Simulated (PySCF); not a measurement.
Gas-phase reaction: 4 AlCH3 + 2 CF ⇌ 4 Al + 2 CH3F + C4H6 (butadiene)

Energies from PySCF (xtb for GFN2), thermal terms from the rigid-rotor harmonic-oscillator model, ideal gas at 1 bar. † marks an energy on the PBE0/def2-TZVP geometry and frequencies; other levels use their own. MP2 freezes the core. 6-31G* has spherical d functions here. Open shells (unrestricted): CF (multiplicity 2), Al (multiplicity 2); the rest are closed-shell singlets. GFN2 has no spin-polarisation term. Spin-orbit splitting is ignored; it lowers the true energy and changes the entropy of CF, Al. B3LYP is the form with VWN-RPA correlation. AlCH3: computed as isolated molecules; such fragments, hydroxides, amides, oligomers or adducts are transient or little studied in the gas. MP2 isn't extrapolated to the basis-set limit.

| level | ΔH°(298 K), kJ |
|---|---|
| B3LYP/def2-TZVP† | ? |
| BLYP/def2-TZVP† | -242 |
| GFN2-xTB | -165 |
| HF/6-31G* | -278 |
| M06-2X/def2-TZVP† | -200 |
| MP2/def2-TZVPP† | ? |
| PBE/def2-SVP | ? |
| r2SCAN/def2-TZVP† | -255 |
| ωB97M-V/def2-TZVP† | ? |

Fill in the missing entries.


- B3LYP/def2-TZVP†, ΔH°(298 K), kJ: -249
- MP2/def2-TZVPP†, ΔH°(298 K), kJ: -274
- PBE/def2-SVP, ΔH°(298 K), kJ: -272
- ωB97M-V/def2-TZVP†, ΔH°(298 K), kJ: -186
